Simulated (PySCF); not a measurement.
Proton-shift isomers of CC(=O)CC#N. Gas-phase values, no solvent. One relaxed conformer stands for each flexible species; it need not be the lowest. Strings in code marks are SMILES.

Quantity: electronic energy of isomers of C4H5NO relative to `CC(=O)CC#N`, in eV.

A: `C=C(O)CC#N`
B: `C/C(O)=C\C#N`
C: `C/C(O)=C/C#N`

Task: Rank these by electronic energy of isomers of C4H5NO relative to `CC(=O)CC#N` (lowest first), as CAM-B3LYP-D3(BJ)/def2-TZVP (PySCF) gives it.

Result: C (0.097 eV), B (0.240 eV), A (0.54 eV)
